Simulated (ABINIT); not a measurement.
Planning a run of ABINIT 10.8.3 on CsPbI2Br (P4/mmm). The input:

```
acell 3*1.0 Angstrom
rprim 
  6.375296000000 0.000000000000 0.000000000000
  0.000000000000 6.375296000000 0.000000000000
  0.000000000000 0.000000000000 5.962220000000
ntypat 4
znucl 55 82 53 35
natom 5
typat 1 2 3 3 4
xred 
  0.500000000000 0.500000000000 0.500000000000
  0.000000000000 0.000000000000 0.000000000000
  0.000000000000 0.500000000000 0.000000000000
  0.500000000000 0.000000000000 0.000000000000
  0.000000000000 0.000000000000 0.500000000000
pp_dirpath "pseudos"
pseudos "Cs.upf, Pb.upf, I.upf, Br.upf"
ecut 19
ngkpt 4 4 4
nshiftk 1
shiftk 0 0 0
kptopt 1
chksymbreak 0
nband 28
occopt 1
tolvrs 1e-10
nstep 60
prtwf 0
optforces 0
optstress 0
indata_prefix "in"
outdata_prefix "out"
tmpdata_prefix "tmp"
```

```sh
OMP_NUM_THREADS=1 mpirun -n 4 abinit run.abi > log
```

Q: How long will it take on 4 MPI ranks of Intel Xeon 6975P-C (Granite Rapids), shared host, and how much memory?

It took 38 s; on shared hardware allow 19 s to 77 s. Peak host memory was 0.41 GiB.

[Paths, hosts, dates, memory and timing lines, banners, echoed tables and standing remarks are left out of the program output.]

[Logs are printed without paths, hosts, clocks, repeated set-up lines and the standing remarks that a program may print on its own settings, such as how far it seeks lower states.]

[Runs of the session that timed out or met a known fault of the program may be left out.]

[Hosts, paths, dates, database ids (printed as entryN), source tags and the programs' standing remarks are cut or masked in the printed files.]

[G0W0 gaps are taken among the corrected bands and points alone; a level outside them can change the order at an edge.]

[Where the unnamed code stands beside ABINIT at settings called matched, ABINIT's density can come from a denser mesh and the files from another edition; pairs whose starting gaps differed by over 0.03 eV were left out, so agreement reads better than it is.]
